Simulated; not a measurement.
Process, species as SMILES: C=CC[CH]C(C)C -> [CH2][C@@H]1CC[C@H](C)C1
Geometries: B3LYP-D3(BJ)/def2-TZVP minima from the program, one conformer each, not searched for the lowest. Frequencies are from the program.

Wanted: isomerisation energy (enthalpy at 298 K, with B3LYP-D3(BJ) rigid-rotor harmonic-oscillator terms), in kJ/mol. Cores are frozen in the correlated levels unless marked. UHF or UKS for open shells. Spin-orbit coupling is left out. Non-relativistic. CBS(X,Y): correlation extrapolated as X^-3; Hartree-Fock from the larger set. The bracket is a focal-point correction in the basis named.

| level | program | isomerisation energy (kJ/mol) | minus last row |
|---|---|---|---|
| HF/cc-pVQZ | unnamed code | -44.6 | 14.8 |
| PBE0-D4/def2-TZVP | unnamed code + dftd4 | -68.3 | -8.9 |
| PBE0/def2-TZVPD | unnamed code | -66.1 | -6.7 |
| BHLYP-D4/def2-TZVPD | unnamed code + dftd4 | -53.6 | 5.8 |
| HSE06-D4/def2-TZVPD | unnamed code + dftd4 | -67.8 | -8.4 |
| CAM-B3LYP-D4/def2-TZVPD | unnamed code + dftd4 | -53.4 | 6.0 |
| MP2/6-31G | unnamed code | -55.4 | 4.0 |
| CCSD/STO-3G | unnamed code | -126.3 | -66.9 |
| CCSD(T)/6-31G | unnamed code | -42.0 | 17.4 |
| RI-MP2/CBS(cc-pVTZ,cc-pVQZ)+[CCSD(T)-MP2]/cc-pVTZ | unnamed code | -59.4 | 0.0 |
